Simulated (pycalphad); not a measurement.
Computed with pycalphad from the COST 507 light-alloy database (1999), at 1 atm. No gas phase is included, though pure Mg would boil below 1252 °C. The data set is of 1999 and partly superseded. Phase fractions are per mole of atoms. Kinetics are ignored, which matters at the lower temperatures.

Task: Give the equilibrium state of Mg-94.4Fe (at.%) at 227 °C.

Result: 
```
T = 500.00 K, P = 101325 Pa, N = 1 mol of atoms
G = -15276 J/mol, H = 5461 J/mol, S = 41.47 J/(mol K)  (SER reference)
chemical potentials (J/mol): Mg -17789, Fe -15127
phase             fraction      x(Mg)      x(Fe)
BCC_A2              0.9440   1.51e-08     1.0000
HCP_A3              0.0560     1.0000   9.41e-11
```

Task: Give the equilibrium state of Mg-94.4Fe (at.%) at 1252 °C.

Result: fcc, fraction 0.947, with 99.65 Fe at.%; liquid, fraction 0.053, with 0.47 Fe at.%.

BCC_A2 is bcc; HCP_A3 is hcp.
